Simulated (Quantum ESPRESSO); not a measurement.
Field gradients of KNa$_{3}$I$_{4}$ from PBE PAW (JTH datasets; density from pw.x of a modified build of Quantum ESPRESSO, gradients reconstructed from it by a script). The input of pw.x:

```
&CONTROL
  calculation = 'scf'
  prefix = 'x'
  pseudo_dir = './pseudo'
  outdir = './out'
  tprnfor = .true.
/
&SYSTEM
  ibrav = 0
  nat = 8
  ntyp = 3
  ecutwfc = 60
  ecutrho = 240
  occupations = 'fixed'
  nbnd = 36
/
&ELECTRONS
  conv_thr = 1e-11
/
ATOMIC_SPECIES
K 39.098 K.GGA_PBE-JTH.UPF
I 126.904 I.GGA_PBE-JTH.UPF
Na 22.990 Na.GGA_PBE-JTH.UPF
CELL_PARAMETERS angstrom
    6.689011252000     0.000000000000     0.000000000000
    0.000000000000     6.689011252000     0.000000000000
    0.000000000000     0.000000000000     6.689011252000
ATOMIC_POSITIONS crystal
K      0.000000000000     0.000000000000     0.000000000000
I      0.500000000000     0.000000000000     0.000000000000
Na     0.000000000000     0.500000000000     0.500000000000
I      0.500000000000     0.500000000000     0.500000000000
Na     0.500000000000     0.000000000000     0.500000000000
I      0.000000000000     0.000000000000     0.500000000000
Na     0.500000000000     0.500000000000     0.000000000000
I      0.000000000000     0.500000000000     0.000000000000
K_POINTS automatic
4 4 4 0 0 0
```
The cell was made here from a computed Materials Project entry: one of 4 Na replaced by K, cell and atoms relaxed (PBE without dispersion, pw.x of Quantum ESPRESSO, symmetry kept). The parent is NaI in Fm-3m. The swapped cell is a model, not a known phase. Stability against distortions was not tested.

Vzz is the sum of three terms, each taken along its main axis: the smooth valence density, the ions (nucleus and frozen core) with the augmentation charges of all other spheres, and the all-electron minus smooth density in the atom's own sphere. The split hangs on the datasets.  Cores are frozen. I had no test against all-electron runs. Spin–orbit coupling is left out, a limit on I.

| site | smooth valence density | ions and other spheres | own sphere | Vzz (a.u.) |
|---|---|---|---|---|
| I1 (atoms 2, 6, 8) | -0.057 | 0.049 | (withheld) | (withheld) |

Q: What belongs in the gaps?

A: 
- I1 (atoms 2, 6, 8), own sphere: -0.939
- I1 (atoms 2, 6, 8), Vzz (a.u.): -0.948
